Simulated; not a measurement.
Relaxation path of [Ge(Me)3Cl]+ (intended: bonds 1 Cl–Ge, 3 C–Ge, 9 C–H) (torsions set: C1-Ge2-C3-H9 = 60 deg, C1-Ge2-C4-H12 = 120 deg). Method: PBE0/def2-TZVP, unrestricted.

```xyz
14

C     -0.6376     1.7309    -0.5070
Ge     0.0707     0.0983     0.3892
C      1.8161    -0.4766    -0.3821
C     -1.2674    -1.3798     0.4218
Cl     0.4517     0.6339     2.4193
H     -0.8842     1.5194    -1.5431
H     -1.5324     2.0857    -0.0043
H      0.1037     2.5255    -0.4853
H      2.5566     0.3104    -0.2699
H      2.1813    -1.3675     0.1200
H      1.7101    -0.6967    -1.4406
H     -0.8838    -2.2504    -0.1020
H     -2.1896    -1.0677    -0.0599
H     -1.4956    -1.6657     1.4442
```
Charge +1, spin multiplicity 2.

Energy above the end point at the optimiser's evaluations (trial steps that it rejected included):

```
evaluation  kcal/mol
----------  --------
1              13.85
3               3.48
4               2.10
6               0.84
8               0.70
10              0.69
11              0.68
13              0.68
15              0.67
17              1.08
18              0.62
20              0.53
22              0.33
24              0.19
25              0.17
27              0.14
29              0.02
31              0.00
32              0.00
34              0.00
```

Distances along the way (Å):

```
evaluation  C1–Ge2  Ge2–C4  Ge2–C3
----------  ------  ------  ------
1             1.99    1.99    1.99
7             2.28    1.93    1.93
14            2.29    1.93    1.93
20            2.29    1.93    1.93
27            2.28    1.93    1.93
34            2.29    1.93    1.93
```

Outcome: the intended bonds are there; minimum (Cs). <S²> = 0.76.
